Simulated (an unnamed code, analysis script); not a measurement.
Entries from a set of simulations; values are calculated unless marked as measured.

Free-standing square Os monolayer, spacing 3.288 Å: E(q) by the generalised Bloch theorem. The cell holds 1 atom: 1 Os. Its edges and angles: a = 3.288 Å, b = 3.288 Å, c = 14.000 Å, α = 90.0°, β = 90.0°, γ = 90.0°. An idealised lattice of chosen spacing, in vacuum. Vacuum lies along c. The calculation used PBE, PAW set soft_1; spin spirals by the generalised Bloch theorem, no spin–orbit coupling (and 2 further levels or steps) in the unnamed code and analysis script 1, with cutoff 420 eV, 16×16×1 k-mesh, Fermi-Dirac occupations, smearing width 0.05 eV, cone angle 90 °, wavevectors 10, starting moments 2.81 μB in one of its runs. The lowest point of the path is q = 0 and the highest point is 164 meV a magnetic atom. No spiral that was run lies below the ferromagnetic state at q = 0, and winding the moments costs up to 164 meV a magnetic atom. The moments change by at most 6 % from their size at q = 0, so they are nearly rigid. No spin model is given, since a fit of a few shells misses single points by over 4 % of their range. The cell was taken as built, with atoms unrelaxed. In doubt: the program's search for lower states was switched off, so a lower magnetic state than those reached may exist.

```
Os
1.0
     3.28800    0.00000    0.00000
     0.00000    3.28800    0.00000
     0.00000    0.00000   14.00000
Os
1
Cartesian
  0.0000 0.0000 7.0000
```

Measured cost of this study's runs, whether or not they are used above (unnamed code, Os, 1 atom, cutoff 420 eV), on shared hosts:

| run | level | k-mesh | hardware | runs | wall time |
| --- | --- | --- | --- | --- | --- |
| SCF | PBE, spin-polarised | 8×8×1 | 4 threads of Arm Neoverse V2 | 1 | 1.3 s |
| SCF, from a saved state | PBE, spin-polarised | 16×16×1 | 4 threads of Arm Neoverse V2 | 1 | 1.5 s |
| SCF, from a saved state | PBE, spin spiral | 16×16×1 | 1 thread of Arm Neoverse V2 | 10 | 16 to 84 s each |

Each time is that of one step. Some steps read the files of earlier runs, which need not all be listed here.

[Logs and program files are shortened in this print: banners, set-up blocks, solver, clock and traceback lines can be left out without a mark of their own.]

[Logs are printed without paths, hosts, clocks, repeated set-up lines and the standing remarks that a program may print on its own settings, such as how far it seeks lower states.]

[Hosts, paths, dates, database ids (printed as entryN), source tags and the programs' standing remarks are cut or masked in the printed files.]
